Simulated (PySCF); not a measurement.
Gas-phase reaction: HfCl₂(OH)₂ + 3 Cl ⇌ HfCl₃OH + HCl + ClO

Computed with PySCF and rigid-rotor harmonic-oscillator thermochemistry at 1 bar. † marks an energy on the PBE0/def2-TZVP geometry and frequencies; other levels use their own. Open shells (unrestricted): Cl (multiplicity 2, electronic degeneracy 6), ClO (multiplicity 2, electronic degeneracy 4); the rest are closed-shell singlets. Spin-orbit splitting is ignored; it lowers the true energy and changes the entropy of Cl, ClO. Hf: scalar-relativistic def2 core potential, no spin-orbit coupling. HfCl₂(OH)₂, HfCl₃OH: computed as isolated molecules; such fragments, hydroxides, amides, oligomers or adducts are transient or little studied in the gas. The harmonic model lacks anharmonicity and excited electronic states, which grow with temperature; levels with a mode under 35 cm⁻¹ are left out. Soft modes under 120 cm⁻¹ make the harmonic entropy rough for HfCl₂(OH)₂, HfCl₃OH.

```
level               ΔE electronic, kJ  ΔH°(298 K), kJ  ΔS°(298 K), J/K  ΔG°(1800 K), kJ
------------------  -----------------  --------------  ---------------  ---------------
M06-2X/def2-TZVP†                -218            -227             -100              -24
PBE/def2-SVP                     -249            -258              -96              -63
PBE0/def2-QZVP†                  -241            -250             -100              -46
PBE0/def2-SVP†                   -202            -211             -100               -7
r2SCAN/def2-TZVP†                -252            -261             -100              -57
LDA/def2-TZVP†                   -355            -363             -100             -160
ωB97M-V/def2-TZVP†               -234            -243             -100              -40
ωB97X-V/def2-TZVP†               -231            -240             -100              -36
```
ΔH° is lowest at LDA/def2-TZVP† and highest at PBE0/def2-SVP†. No reference value is set beside these.
